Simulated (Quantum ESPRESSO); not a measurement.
# Electric field gradients in Na$_{2}$SO$_{4}$

```yaml
crystal:
  lattice:
    - [9.43825, 0.00000, 0.00000]
    - [0.00000, 6.93265, 0.00000]
    - [0.00000, 0.00000, 5.19594]
  atoms:
    - { symbol: Na, position: [0.50000, 0.00000, 0.00000] }
    - { symbol: Na, position: [0.00000, 0.00000, 0.50000] }
    - { symbol: Na, position: [0.00000, 0.50000, 0.50000] }
    - { symbol: Na, position: [0.50000, 0.50000, 0.00000] }
    - { symbol: Na, position: [0.14338, 0.75000, 0.01972] }
    - { symbol: Na, position: [0.85662, 0.25000, 0.98028] }
    - { symbol: Na, position: [0.35662, 0.25000, 0.51972] }
    - { symbol: Na, position: [0.64338, 0.75000, 0.48028] }
    - { symbol: S, position: [0.82102, 0.75000, 0.98747] }
    - { symbol: S, position: [0.17898, 0.25000, 0.01253] }
    - { symbol: S, position: [0.67898, 0.25000, 0.48747] }
    - { symbol: S, position: [0.32102, 0.75000, 0.51253] }
    - { symbol: O, position: [0.66406, 0.75000, 0.96726] }
    - { symbol: O, position: [0.33594, 0.25000, 0.03274] }
    - { symbol: O, position: [0.83594, 0.25000, 0.46726] }
    - { symbol: O, position: [0.16406, 0.75000, 0.53274] }
    - { symbol: O, position: [0.86501, 0.75000, 0.26136] }
    - { symbol: O, position: [0.13499, 0.25000, 0.73864] }
    - { symbol: O, position: [0.63499, 0.25000, 0.76136] }
    - { symbol: O, position: [0.36501, 0.75000, 0.23864] }
    - { symbol: O, position: [0.87707, 0.92319, 0.85959] }
    - { symbol: O, position: [0.12293, 0.07681, 0.14041] }
    - { symbol: O, position: [0.62293, 0.07681, 0.35959] }
    - { symbol: O, position: [0.37707, 0.92319, 0.64041] }
    - { symbol: O, position: [0.37707, 0.57681, 0.64041] }
    - { symbol: O, position: [0.62293, 0.42319, 0.35959] }
    - { symbol: O, position: [0.12293, 0.42319, 0.14041] }
    - { symbol: O, position: [0.87707, 0.57681, 0.85959] }
```
The cell comes from the Materials Project (a computed structure). It is Na2SO4 in Pnma; whether this form has been observed was not checked. Stability against distortions was not tested. Forces on the atoms reach 0.78 eV/Å at this level.

Principal values are ordered |Vxx| ≤ |Vyy| ≤ |Vzz|, η = (Vxx − Vyy)/Vzz, and C_Q = eQVzz/h is given by its size. Cores are frozen. Against all-electron runs on small test molecules, this scheme's |Vzz| missed by −3 % on S, −2 to +6 % on O. Na had no test against all-electron runs. Where η passes 0.9 the sign of Vzz means little.

Quadrupole moments taken as inputs (sizes, barn, from the tables of PySCF and pymatgen): ²³Na 0.104, ³³S 0.0678, ¹⁷O 0.0256.

Q: What do the calculations give at each independent site (field gradients by the PAW reconstruction of the field gradient on a scalar-relativistic PBE ground state (a modified build of Quantum ESPRESSO, JTH datasets), 30 Ha, k-mesh 3×4×5 through Γ)?

A: 
```tsv
site	site symmetry	Vzz (10²¹ V/m²)	η_Q	∣C_Q∣ (MHz)
Na1 (atoms 1, 2, 3, 4)	-1	-1.00	0.99	2.50 (²³Na)
Na2 (atoms 5, 6, 7, 8)	m	1.06	0.90	2.66 (²³Na)
S (atoms 9, 10, 11, 12)	m	0.42	0.97	0.69 (³³S)
O1 (atoms 13, 14, 15, 16)	m	13.17	0.13	8.15 (¹⁷O)
O2 (atoms 17, 18, 19, 20)	m	13.17	0.10	8.15 (¹⁷O)
O3 (atoms 21, 22, 23, 24, 25, 26, …)	1	12.76	0.04	7.90 (¹⁷O)
```
